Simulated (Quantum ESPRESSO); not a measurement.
# KSrCl3 (cubic perovskite type): gap and tunnelling decay against the lattice constant, part 2 of 4

Wanted: energy, gap and decay constants of KSrCl3 (cubic perovskite type) over a range of lattice constants.

Quantum ESPRESSO 7.5; plane-wave DFT, PBE, GBRV ultrasoft pseudopotentials.

So far: Set-up; Ground state, a = 5.331 Å.

The structure was built from a prototype and need not be the compound's stable phase.

## (3) Complex bands with pwcond.x, a = 5.331 Å

Level of this step: complex band structure by pwcond; plane-wave DFT, PBE, GBRV ultrasoft pseudopotentials (Quantum ESPRESSO).

ikind = 0 solves one period of the crystal for all kz, real and complex, at each energy and k across. ewind and epsproj trim the two-dimensional plane-wave basis; nz1 sets the subslabs.

a0.cbs.in

```
&inputcond
  outdir = './out'
  prefixl = 'a0.scf'
  band_file = 'a0.cbs'
  ikind = 0
  ewind = 4.0
  epsproj = 1e-05
  nz1 = 7
  energy0 = 7.02
  denergy = -0.27
/
3
  0.00000000 0.00000000 1.00000000
  0.50000000 0.00000000 1.00000000
  0.50000000 0.50000000 1.00000000
31
```

Started as:

```console
$ OMP_NUM_THREADS=1 mpirun -n 4 pwcond.x -in a0.cbs.in > a0.cbs.out
```

Log:

```text
[banner, memory and clock lines left out]
Program PWCOND v.7.5 starts

          URL

     ./out/a0.scf.save/

     IMPORTANT: XC functional enforced from input :
     Exchange-correlation= PBE
                           (   1   4   3   4   0   0   0)
     Any further DFT definition will be discarded
     Please, verify this is what you really want

     negative rho (up, down):  1.111E-01 0.000E+00
     Reading collected, re-writing distributed wavefunctions

===== INPUT FILE containing the left lead =====

     GEOMETRY:

     lattice parameter (alat)  =      10.0741  a.u.
     the volume                =    1022.4043 (a.u.)^3
     the cross section         =     101.4881 (a.u.)^2
     l of the unit cell        =       1.0000 (alat)
     number of atoms/cell      =            5
     number of atomic types    =            3

     crystal axes: (cart. coord. in units of alat)
               a(1) = (  1.0000  0.0000  0.0000 )
               a(2) = (  0.0000  1.0000  0.0000 )
               a(3) = (  0.0000  0.0000  1.0000 )

   Cartesian axes

     site n.     atom                  positions (alat units)
          1        K      tau(  1)=(  0.0000  0.0000  1.0000  )
          2        Cl     tau(  2)=(  0.5000  0.5000  1.0000  )
          3        Sr     tau(  3)=(  0.5000  0.5000  0.5000  )
          4        Cl     tau(  4)=(  0.5000  0.0000  0.5000  )
          5        Cl     tau(  5)=(  0.0000  0.5000  0.5000  )

     nr1s                      =           45
     nr2s                      =           45
     nr3s                      =           45
     nr1sx                     =           45
     nr2sx                     =           45
     nr3sx                     =           45
     nr1                       =           45
     nr2                       =           45
     nr3                       =           45
     nr1x                      =           45
     nr2x                      =           45
     nr3x                      =           45

 _______________________________
  Radii of nonlocal spheres:

     type       ibeta     ang. mom.          radius (alat units)
       K          1         0                    0.2010
       K          2         0                    0.2010
       K          3         1                    0.2010
       K          4         1                    0.2010
       K          5         2                    0.2010
       K          6         2                    0.2010
       Cl         1         0                    0.1296
       Cl         2         0                    0.1296
       Cl         3         1                    0.1296
       Cl         4         1                    0.1296
       Cl         5         2                    0.1296
       Cl         6         2                    0.1296
       Sr         1         0                    0.1690
       Sr         2         0                    0.1690
       Sr         3         1                    0.1690
       Sr         4         1                    0.1690
       Sr         5         2                    0.1690
       Sr         6         2                    0.1690
----- General information -----

----- Complex band structure calculation -----

     nrx                       =           45
     nry                       =           45
     nz1                       =            7

     energy0               =         7.0E+00
     denergy               =        -2.7E-01
     nenergy               =         31
     ecut2d                =         4.0E+01
     ewind                 =         4.0E+00
     epsproj               =         1.0E-05

     number of k_|| points=    3
                       cryst. coord.
        k(    1) = (   0.0000000   0.0000000), wk =   0.3333333
        k(    2) = (   0.5000000   0.0000000), wk =   0.3333333
        k(    3) = (   0.5000000   0.5000000), wk =   0.3333333
----- Information about left lead -----

     nocros                   =           36
     noins                    =           54
     norb                     =          126
     norbf                    =          126
     nrz                      =           45

      iorb      type   ibeta   ang. mom.   m       position (alat)
        1        1       1        0        1   taunew(   1)=(  0.0000  0.0000  0.0000)
        2        1       2        0        1   taunew(   2)=(  0.0000  0.0000  0.0000)
        3        1       3        1        1   taunew(   3)=(  0.0000  0.0000  0.0000)
        4        1       3        1        2   taunew(   4)=(  0.0000  0.0000  0.0000)
        5        1       3        1        3   taunew(   5)=(  0.0000  0.0000  0.0000)
        6        1       4        1        1   taunew(   6)=(  0.0000  0.0000  0.0000)
        7        1       4        1        2   taunew(   7)=(  0.0000  0.0000  0.0000)
        8        1       4        1        3   taunew(   8)=(  0.0000  0.0000  0.0000)
        9        1       5        2        1   taunew(   9)=(  0.0000  0.0000  0.0000)
       10        1       5        2        2   taunew(  10)=(  0.0000  0.0000  0.0000)
       11        1       5        2        3   taunew(  11)=(  0.0000  0.0000  0.0000)
       12        1       5        2        4   taunew(  12)=(  0.0000  0.0000  0.0000)
       13        1       5        2        5   taunew(  13)=(  0.0000  0.0000  0.0000)
       14        1       6        2        1   taunew(  14)=(  0.0000  0.0000  0.0000)
       15        1       6        2        2   taunew(  15)=(  0.0000  0.0000  0.0000)
       16        1       6        2        3   taunew(  16)=(  0.0000  0.0000  0.0000)
       17        1       6        2        4   taunew(  17)=(  0.0000  0.0000  0.0000)
       18        1       6        2        5   taunew(  18)=(  0.0000  0.0000  0.0000)
       19        2       1        0        1   taunew(  19)=(  0.5000  0.5000  0.0000)
       20        2       2        0        1   taunew(  20)=(  0.5000  0.5000  0.0000)
       21        2       3        1        1   taunew(  21)=(  0.5000  0.5000  0.0000)
       22        2       3        1        2   taunew(  22)=(  0.5000  0.5000  0.0000)
       23        2       3        1        3   taunew(  23)=(  0.5000  0.5000  0.0000)
       24        2       4        1        1   taunew(  24)=(  0.5000  0.5000  0.0000)
       25        2       4        1        2   taunew(  25)=(  0.5000  0.5000  0.0000)
       26        2       4        1        3   taunew(  26)=(  0.5000  0.5000  0.0000)
       27        2       5        2        1   taunew(  27)=(  0.5000  0.5000  0.0000)
       28        2       5        2        2   taunew(  28)=(  0.5000  0.5000  0.0000)
       29        2       5        2        3   taunew(  29)=(  0.5000  0.5000  0.0000)
[...]
60        2       4        1        1   taunew(  60)=(  0.5000  0.0000  0.5000)
       61        2       4        1        2   taunew(  61)=(  0.5000  0.0000  0.5000)
       62        2       4        1        3   taunew(  62)=(  0.5000  0.0000  0.5000)
       63        2       5        2        1   taunew(  63)=(  0.5000  0.0000  0.5000)
       64        2       5        2        2   taunew(  64)=(  0.5000  0.0000  0.5000)
       65        2       5        2        3   taunew(  65)=(  0.5000  0.0000  0.5000)
       66        2       5        2        4   taunew(  66)=(  0.5000  0.0000  0.5000)
       67        2       5        2        5   taunew(  67)=(  0.5000  0.0000  0.5000)
       68        2       6        2        1   taunew(  68)=(  0.5000  0.0000  0.5000)
       69        2       6        2        2   taunew(  69)=(  0.5000  0.0000  0.5000)
       70        2       6        2        3   taunew(  70)=(  0.5000  0.0000  0.5000)
       71        2       6        2        4   taunew(  71)=(  0.5000  0.0000  0.5000)
       72        2       6        2        5   taunew(  72)=(  0.5000  0.0000  0.5000)
       73        2       1        0        1   taunew(  73)=(  0.0000  0.5000  0.5000)
       74        2       2        0        1   taunew(  74)=(  0.0000  0.5000  0.5000)
       75        2       3        1        1   taunew(  75)=(  0.0000  0.5000  0.5000)
       76        2       3        1        2   taunew(  76)=(  0.0000  0.5000  0.5000)
       77        2       3        1        3   taunew(  77)=(  0.0000  0.5000  0.5000)
       78        2       4        1        1   taunew(  78)=(  0.0000  0.5000  0.5000)
       79        2       4        1        2   taunew(  79)=(  0.0000  0.5000  0.5000)
       80        2       4        1        3   taunew(  80)=(  0.0000  0.5000  0.5000)
       81        2       5        2        1   taunew(  81)=(  0.0000  0.5000  0.5000)
       82        2       5        2        2   taunew(  82)=(  0.0000  0.5000  0.5000)
       83        2       5        2        3   taunew(  83)=(  0.0000  0.5000  0.5000)
       84        2       5        2        4   taunew(  84)=(  0.0000  0.5000  0.5000)
       85        2       5        2        5   taunew(  85)=(  0.0000  0.5000  0.5000)
       86        2       6        2        1   taunew(  86)=(  0.0000  0.5000  0.5000)
       87        2       6        2        2   taunew(  87)=(  0.0000  0.5000  0.5000)
       88        2       6        2        3   taunew(  88)=(  0.0000  0.5000  0.5000)
       89        2       6        2        4   taunew(  89)=(  0.0000  0.5000  0.5000)
       90        2       6        2        5   taunew(  90)=(  0.0000  0.5000  0.5000)
       91        1       1        0        1   taunew(  91)=(  0.0000  0.0000  1.0000)
       92        1       2        0        1   taunew(  92)=(  0.0000  0.0000  1.0000)
       93        1       3        1        1   taunew(  93)=(  0.0000  0.0000  1.0000)
       94        1       3        1        2   taunew(  94)=(  0.0000  0.0000  1.0000)
       95        1       3        1        3   taunew(  95)=(  0.0000  0.0000  1.0000)
       96        1       4        1        1   taunew(  96)=(  0.0000  0.0000  1.0000)
       97        1       4        1        2   taunew(  97)=(  0.0000  0.0000  1.0000)
       98        1       4        1        3   taunew(  98)=(  0.0000  0.0000  1.0000)
       99        1       5        2        1   taunew(  99)=(  0.0000  0.0000  1.0000)
      100        1       5        2        2   taunew( 100)=(  0.0000  0.0000  1.0000)
      101        1       5        2        3   taunew( 101)=(  0.0000  0.0000  1.0000)
      102        1       5        2        4   taunew( 102)=(  0.0000  0.0000  1.0000)
      103        1       5        2        5   taunew( 103)=(  0.0000  0.0000  1.0000)
      104        1       6        2        1   taunew( 104)=(  0.0000  0.0000  1.0000)
      105        1       6        2        2   taunew( 105)=(  0.0000  0.0000  1.0000)
      106        1       6        2        3   taunew( 106)=(  0.0000  0.0000  1.0000)
      107        1       6        2        4   taunew( 107)=(  0.0000  0.0000  1.0000)
      108        1       6        2        5   taunew( 108)=(  0.0000  0.0000  1.0000)
      109        2       1        0        1   taunew( 109)=(  0.5000  0.5000  1.0000)
      110        2       2        0        1   taunew( 110)=(  0.5000  0.5000  1.0000)
      111        2       3        1        1   taunew( 111)=(  0.5000  0.5000  1.0000)
      112        2       3        1        2   taunew( 112)=(  0.5000  0.5000  1.0000)
      113        2       3        1        3   taunew( 113)=(  0.5000  0.5000  1.0000)
      114        2       4        1        1   taunew( 114)=(  0.5000  0.5000  1.0000)
      115        2       4        1        2   taunew( 115)=(  0.5000  0.5000  1.0000)
      116        2       4        1        3   taunew( 116)=(  0.5000  0.5000  1.0000)
      117        2       5        2        1   taunew( 117)=(  0.5000  0.5000  1.0000)
      118        2       5        2        2   taunew( 118)=(  0.5000  0.5000  1.0000)
      119        2       5        2        3   taunew( 119)=(  0.5000  0.5000  1.0000)
      120        2       5        2        4   taunew( 120)=(  0.5000  0.5000  1.0000)
      121        2       5        2        5   taunew( 121)=(  0.5000  0.5000  1.0000)
      122        2       6        2        1   taunew( 122)=(  0.5000  0.5000  1.0000)
      123        2       6        2        2   taunew( 123)=(  0.5000  0.5000  1.0000)
      124        2       6        2        3   taunew( 124)=(  0.5000  0.5000  1.0000)
      125        2       6        2        4   taunew( 125)=(  0.5000  0.5000  1.0000)
      126        2       6        2        5   taunew( 126)=(  0.5000  0.5000  1.0000)
 ngper, shell number =          325          45
 ngper, n2d =          325         218
---  E-Ef =    7.0200000  k =    0.0000000   0.0000000
---  ie =          1  ik =          1
 Nchannels of the left tip =            3
 Right moving states:
   k1(2pi/a)   k2(2pi/a)   E-Ef (eV)
   0.3178303  -0.0000000   7.0200000
   0.3178303  -0.0000000   7.0200000
  -0.4475348  -0.0000000   7.0200000
 Left moving states:
   k1(2pi/a)   k2(2pi/a)   E-Ef (eV)
  -0.3178303   0.0000000   7.0200000
  -0.3178303   0.0000000   7.0200000
   0.4475348  -0.0000000   7.0200000

---  E-Ef =    6.7500000  k =    0.0000000   0.0000000
---  ie =          2  ik =          1
 Nchannels of the left tip =            2
 Right moving states:
   k1(2pi/a)   k2(2pi/a)   E-Ef (eV)
   0.2623233  -0.0000000   6.7500000
   0.2623233  -0.0000000   6.7500000
 Left moving states:
   k1(2pi/a)   k2(2pi/a)   E-Ef (eV)
  -0.2623233   0.0000000   6.7500000
  -0.2623233   0.0000000   6.7500000
[... further energies and points left out ...]
---  E-Ef =   -0.8100000  k =    0.5000000   0.5000000
---  ie =         30  ik =          3
 Nchannels of the left tip =            3
 Right moving states:
   k1(2pi/a)   k2(2pi/a)   E-Ef (eV)
   0.0225498   0.0000000  -0.8100000
   0.0225498   0.0000000  -0.8100000
  -0.1661849  -0.0000000  -0.8100000
 Left moving states:
   k1(2pi/a)   k2(2pi/a)   E-Ef (eV)
  -0.0225498   0.0000000  -0.8100000
  -0.0225498   0.0000000  -0.8100000
   0.1661849  -0.0000000  -0.8100000

---  E-Ef =   -1.0800000  k =    0.5000000   0.5000000
---  ie =         31  ik =          3
 Nchannels of the left tip =            3
 Right moving states:
   k1(2pi/a)   k2(2pi/a)   E-Ef (eV)
  -0.0677207  -0.0000000  -1.0800000
  -0.0677207  -0.0000000  -1.0800000
  -0.2397257  -0.0000000  -1.0800000
 Left moving states:
   k1(2pi/a)   k2(2pi/a)   E-Ef (eV)
   0.0677207  -0.0000000  -1.0800000
   0.0677207  -0.0000000  -1.0800000
   0.2397257  -0.0000000  -1.0800000

Note: The following floating-point exceptions are signalling: IEEE_UNDERFLOW_FLAG IEEE_DENORMAL
Note: The following floating-point exceptions are signalling: IEEE_UNDERFLOW_FLAG IEEE_DENORMAL
Note: The following floating-point exceptions are signalling: IEEE_UNDERFLOW_FLAG IEEE_DENORMAL
Note: The following floating-point exceptions are signalling: IEEE_UNDERFLOW_FLAG IEEE_DENORMAL
```

The job ended after 5 min (4 MPI ranks of Intel Xeon Platinum 8488C (Sapphire Rapids), shared host; peak memory 0.47 GiB).

Read from the output:

* peak of the smallest κ at the zone centre: 0.33 Å⁻¹
* energy of the peak at the zone centre: 2.7 eV
* peak of the smallest κ at (1/2, 0): 0.36 Å⁻¹
* peak of the smallest κ at (1/2, 1/2): 0.374 Å⁻¹

K across = (0, 0) in the cell's reciprocal vectors; values within 0.0025 1/Å of each other count once, columns are sorted by size at each energy, a dash where no further value was kept. Im kz of the slowest decaying states against energy, zero at the highest filled level of the SCF mesh:

| energy (eV) | decay 1 (Å⁻¹) | decay 2 (Å⁻¹) | decay 3 (Å⁻¹) |
| --- | --- | --- | --- |
| -1.08 | 0.181 | 0.493 | 1.09 |
| -0.81 | 0.297 | 0.348 | 1.09 |
| -0.54 | 0.106 | 0.13 | 0.427 |
| -0.27 | 0.402 | 0.408 | 0.474 |
| 0.00 | 0.104 | 0.279 | 0.498 |
| 0.27 | 0.177 | 0.394 | 0.523 |
| 0.54 | 0.219 | 0.446 | 0.536 |
| 0.81 | 0.25 | 0.477 | 0.542 |
| 1.08 | 0.272 | 0.497 | 0.545 |
| 1.35 | 0.29 | 0.51 | 0.543 |
| 1.62 | 0.304 | 0.517 | 0.539 |
| 1.89 | 0.315 | 0.52 | 0.531 |
| 2.16 | 0.322 | 0.519 | 0.632 |
| 2.43 | 0.328 | 0.508 | 0.515 |
| 2.70 | 0.33 | 0.493 | 0.508 |
| 2.97 | 0.33 | 0.476 | 0.499 |
| 3.24 | 0.327 | 0.458 | 0.487 |
| 3.51 | 0.318 | 0.438 | 0.472 |
| 3.78 | 0.301 | 0.419 | 0.455 |
| 4.05 | 0.274 | 0.403 | 0.435 |
| 4.32 | 0.231 | 0.39 | 0.411 |
| 4.59 | 0.161 | 0.379 | 0.384 |
| 4.86 | 0.353 | 0.369 | 0.505 |
| 5.13 | 0.315 | 0.36 | 0.481 |
| 5.40 | 0.27 | 0.351 | 0.453 |
| 5.67 | 0.21 | 0.342 | 0.421 |
| 5.94 | 0.115 | 0.246 | 0.331 |
| 6.21 | 0.319 | 0.34 | 0.431 |
| 6.48 | 0.208 | 0.285 | 0.303 |
| 6.75 | 0.034 | 0.21 | 0.261 |
| 7.02 | 0.062 | 0.08 | 0.283 |

K across = (1/2, 0) in the cell's reciprocal vectors; values within 0.0025 1/Å of each other count once, columns are sorted by size at each energy, a dash where no further value was kept. Table of Im kz of the slowest decaying states by energy, zero at the highest filled level of the SCF mesh:

| energy (eV) | decay 1 (Å⁻¹) | decay 2 (Å⁻¹) | decay 3 (Å⁻¹) |
| --- | --- | --- | --- |
| -1.08 | 0.035 | 0.427 | 0.508 |
| -0.81 | 0.079 | 0.248 | 0.301 |
| -0.27 | 0.572 | 0.676 | 0.875 |
| 0.00 | 0.07 | 0.144 | 0.297 |
| 0.54 | 0.242 | 0.453 | 0.466 |
| 0.81 | 0.27 | 0.487 | 0.642 |
| 1.35 | 0.309 | 0.523 | 0.665 |
| 1.62 | 0.322 | 0.531 | 0.67 |
| 1.89 | 0.333 | 0.535 | 0.671 |
| 2.43 | 0.349 | 0.532 | 0.666 |
| 2.70 | 0.354 | 0.527 | 0.661 |
| 3.24 | 0.359 | 0.508 | 0.643 |
| 3.51 | 0.36 | 0.495 | 0.632 |
| 4.05 | 0.358 | 0.461 | 0.603 |
| 4.32 | 0.355 | 0.441 | 0.586 |
| 4.59 | 0.351 | 0.417 | 0.567 |
| 5.13 | 0.337 | 0.358 | 0.521 |
| 5.40 | 0.321 | 0.328 | 0.494 |
| 5.94 | 0.217 | 0.298 | 0.424 |
| 6.21 | 0.127 | 0.273 | 0.377 |
| 6.75 | 0.143 | 0.329 | 0.438 |
| 7.02 | 0.305 | 0.391 | 0.559 |

K across = (1/2, 1/2) in the cell's reciprocal vectors; values within 0.0025 1/Å of each other count once, columns are sorted by size at each energy, a dash where no further value was kept. Table of Im kz of the slowest decaying states by energy, zero at the highest filled level of the SCF mesh:

| energy (eV) | decay 1 (Å⁻¹) | decay 2 (Å⁻¹) | decay 3 (Å⁻¹) |
| --- | --- | --- | --- |
| -1.08 | 0.589 | 0.932 | 1.01 |
| -0.81 | 0.635 | 0.961 | 1.08 |
| -0.27 | 0.135 | 0.688 | 0.864 |
| 0.00 | 0.024 | 0.064 | 0.198 |
| 0.54 | 0.269 | 0.408 | 0.717 |
| 0.81 | 0.292 | 0.501 | 0.719 |
| 1.35 | 0.326 | 0.715 | 0.735 |
| 1.62 | 0.338 | 0.709 | 0.74 |
| 1.89 | 0.348 | 0.702 | 0.741 |
| 2.43 | 0.363 | 0.68 | 0.737 |
| 2.70 | 0.367 | 0.666 | 0.732 |
| 3.24 | 0.373 | 0.632 | 0.717 |
| 3.51 | 0.374 | 0.612 | 0.707 |
| 4.05 | 0.372 | 0.564 | 0.683 |
| 4.32 | 0.37 | 0.536 | 0.668 |
| 4.59 | 0.367 | 0.504 | 0.653 |
| 5.13 | 0.357 | 0.428 | 0.616 |
| 5.40 | 0.35 | 0.38 | 0.595 |
| 5.94 | 0.245 | 0.334 | 0.547 |
| 6.21 | 0.118 | 0.324 | 0.518 |
| 6.75 | 0.299 | 0.435 | 0.449 |
| 7.02 | 0.285 | 0.362 | 0.405 |

[end of part 2 of 4]

[Logs are printed without paths, hosts, clocks, repeated set-up lines and the standing remarks that a program may print on its own settings, such as how far it seeks lower states.]

[Hosts, paths, dates, database ids (printed as entryN), source tags and the programs' standing remarks are cut or masked in the printed files.]

[Maps of the electrostatic potential energy from the unnamed code leave out the sawtooth potential of an applied field or a dipole correction, so their vacuum need not be flat; planar profiles and work functions include it.]
